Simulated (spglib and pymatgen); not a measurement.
## PrB2Ru3 in P6/mmm

Space group P6/mmm (No. 191); a = 5.586 Å, b = 5.586 Å, c = 3.052 Å, α = 90.00°, β = 90.00°, γ = 120.00°

```csv
atom,site,symmetry,x,y,z
Pr,1a,6/mmm,0.0000,0.0000,0.0000
B,2c,-6m2,0.3333,0.6667,0.0000
Ru,3g,mmm,0.5000,0.5000,0.5000
```

Question: Describe the stacking of atomic layers parallel to (001) and the surface mesh of an ideal cut.

Answer: Surface mesh 5.586 Å × 5.586 Å, angle 120.0°, area 27.02 Å². The stacking repeats (up to a lateral shift) every 3.052 Å. Layers (atoms within 0.1 Å grouped), per mesh:

| layer | height (Å) | atoms | gap to next (Å) |
|---|---|---|---|
| 1 | 0.00 | Ru3 | 1.53 |
| 2 | 1.53 | B2 Pr | 1.53 |

Coordinates from mp-5939 of the Materials Project (computed, not measured). (spglib and pymatgen; tolerance 0.01 Å.)
